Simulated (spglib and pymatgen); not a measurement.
**La(Mo3S4)2 in R-3**

Space group R-3, hexagonal axes (No. 148); a = 9.194 Å, b = 9.194 Å, c = 11.552 Å, α = 90.00°, β = 90.00°, γ = 120.00°

```tsv
atom	site	symmetry	x	y	z
La	3a	-3.	0.0000	0.0000	0.0000
Mo	18f	1	0.0154	0.1737	0.4044
S	6c	3.	0.0000	0.0000	0.2448
S	18f	1	0.0034	0.3760	0.2506
```

**Question.** What layers does a cut along (110) meet, and what is the surface unit cell?

**Answer.** Surface mesh 6.558 Å × 9.353 Å, angle 91.4°, area 61.32 Å². The stacking repeats (up to a lateral shift) every 4.597 Å. Layers (atoms within 0.1 Å grouped), per mesh:

| layer | height (Å) | atoms | gap to next (Å) |
|---|---|---|---|
| 1 | 0.02 | S2 | 0.19 |
| 2 | 0.22 | Mo | 0.37 |
| 3 | 0.59 | S | 0.29 |
| 4 | 0.88 | Mo | 0.21 |
| 5 | 1.09 | Mo | 0.66 |
| 6 | 1.74 | La S2 | 0.66 |
| 7 | 2.40 | Mo | 0.21 |
| 8 | 2.61 | Mo | 0.29 |
| 9 | 2.90 | S | 0.37 |
| 10 | 3.27 | Mo | 0.19 |
| 11 | 3.47 | S2 | 1.16 |

Structure: Materials Project mp-1103974, relaxed with DFT. Analysis: spglib and pymatgen, 0.01 Å.
